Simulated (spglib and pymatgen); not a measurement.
## NaTm(Pd3O4)2: one structure

An unreduced description of a crystal follows.

```
CELL_PARAMETERS angstrom
     -5.77663    -5.14386     6.25888
      5.19633    -1.63689    -1.82197
      7.19390     3.66818    -0.89097
ATOMIC_POSITIONS crystal
  Na 0.12030 0.13488 0.94192
  O  0.38170 0.65768 0.94192
  O  0.38170 0.13488 0.46472
  O  0.85890 0.65768 0.41912
  O  0.85890 0.61208 0.94192
  O  0.85890 0.13488 0.41912
  O  0.38170 0.61208 0.46472
  O  0.38170 0.13488 0.94192
  O  0.85890 0.13488 0.94192
  Pd 0.12030 0.88472 0.69208
  Pd 0.62030 0.88504 0.44192
  Pd 0.37014 0.63488 0.69176
  Pd 0.12030 0.38504 0.19176
  Pd 0.62030 0.38472 0.44192
  Pd 0.87046 0.63488 0.19208
  Tm 0.62030 0.13488 0.94192
```

Find the space group, the conventional cell and the occupied Wyckoff positions.

Cubic, point group m-3, Pearson symbol cP16; the primitive cell holds 16 atoms. Sites, in one of the equivalent choices of origin:

Space group Pm-3 (No. 200); a = 5.745 Å, b = 5.745 Å, c = 5.745 Å, α = 90.00°, β = 90.00°, γ = 90.00°

| atom | site | symmetry | x | y | z |
|---|---|---|---|---|---|
| Na | 1b | m-3. | 0.5000 | 0.5000 | 0.5000 |
| Tm | 1a | m-3. | 0.0000 | 0.0000 | 0.0000 |
| Pd | 6f | mm2.. | 0.0000 | 0.5000 | 0.2502 |
| O | 8i | .3. | 0.2386 | 0.2386 | 0.2386 |

Coordinates from mp-1209959 of the Materials Project (computed, not measured). By spglib and pymatgen, symprec 0.01 Å.
